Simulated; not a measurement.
Checking a run of the unnamed code on a sheet of AuCl (2 atoms in the cell). The aim is a self-consistent single point with DFT, PBE, plane waves, default PAW files.

Cell that was meant: a = 4.0144 Å, b = 4.0144 Å, c = 14.0000 Å, α = 90.00°, β = 90.00°, γ = 120.00°.

Part of the input:

Input for the unnamed code:
```yaml
  atoms:
    - { symbol: Au, position: [0.666667, 0.333333, 0.500000] }
    - { symbol: Cl, position: [0.333333, 0.666667, 0.500000] }
basis:
  ecutwfc: 40
kpoints:
  mp_grid:
    grid: [8, 8, 1]
```

Output, abridged:

```
   [... lines left out ...]
Symmetry: 12 space group operations
Space group: P-6m2 (ITA 187), of the structure as read, at distance tolerance 5.8e-5 Å
k-points: 10 of 64 (time reversal used)
Initial density: superposition of atomic densities (neutral atoms: chi_scale 0, normalization atom), corrected by the library's trained network
Initial wavefunctions: pseudopotential atomic-orbital guess
Eigensolver: davidson
Functional: x = pbe(κ = 0.804, μ = 0.2195149727645171), c = pbe(β = 0.06672455060314922)
SCF iter   1: F=—  HF=-13773.523461 eV  |F-HF|=—  |Δ(HF+E_count)|=         —  Δρ=5.65e-1  dr2=1.34e3  ethr=1.77e-3  ⟨swp⟩=5.1  Hψ=838  notcnv=0
all-band conjugate gradients solve this SCF's bands
preconditioner: auto → LDOS
SCF iter   2: F=—  HF=-13058.008233 eV  |F-HF|=—  |Δ(HF+E_count)|=    7.16e2  S|Δr|=    0.00e0  Δρ=7.04e-2  dr2=1.95e1  ethr=1.77e-3  ⟨swp⟩=12.2  Hψ=2014  notcnv=0
   [... lines left out ...]
SCF iter  10: F=-13049.600220 eV  HF=-13049.600220 eV  |F-HF|=3.24e-8  |Δ(HF+E_count)|=   3.43e-7  S|Δr|=    0.00e0  Δρ=6.09e-6  dr2=8.68e-8  ethr=3.85e-10  ⟨swp⟩=13.3  Hψ=1582  notcnv=0
the last iteration of the SCF fills more bands at one k-point than at another …
SCF 1 converged in 10 iterations: F = -13049.600220 eV  dr2 = 8.68e-8
Stability not checked (fill_not_monotonic)
Free energy (F): -13049.600220 eV
Internal energy: -13049.596093 eV  (E = F + TS)
E sigma→0 (E₀):  -13049.598845 eV
Entropy (-TS):   -0.004127 eV (-2.064 meV/atom)
Fermi energy:    -4.067543 eV
--- Forces (eV/Å), atoms counted from 1 ---
  atom   1  Au     0.00000000     0.00000000     0.00000000
  atom   2  Cl    -0.00000000    -0.00000000     0.00000000
--- Stress (GPa, compression-positive) ---
       90.184951       0.000000      -0.000000
        0.000000      90.184951       0.000000
       -0.000000       0.000000       0.360992
  P = ⅓ Tr σ = 60.2436 GPa (602.436 kbar)
  The stress holds the Pulay correction. Without it, at fixed plane waves, as pw.x and ABINIT print it: P = -628.4882 GPa
```

Problem. Can these results be used? Check the input.

Solution. The run is not sound. The fault is this: a cutoff meant in Ry typed as a bare number, read as eV. A bare number is read in the key's own unit, and eV, Ry (13.6 eV) and Ha (27.2 eV) lie far apart, so the setting ends up far from the one that was meant. To fix it, convert the value to the unit that the key expects. The run converged in 10 iterations without an error; against the sound input the free energy rises by 589 eV/atom.

An input that runs soundly differs in these lines (not the only fix; some lines may just follow from the change or write a value another way):
```diff
-basis:
-  ecutwfc: 40
```

With that input, the run converged in 6 iterations: free energy E − TS (on the zero of these files) -14228.3263 eV; Fermi level (on the code's own zero) -1.18 eV; pressure averaged over the cell with its vacuum 2.71 GPa (DFT, PBE, plane waves, default PAW files).

On the sound input: the starting cell was generated: these elements placed on a structure prototype, without a prior relaxation; it need not be a known phase or ordering of this composition. Its lattice was rescaled in the plane by a random factor within 2.5 % of one. Spin-orbit coupling is off.
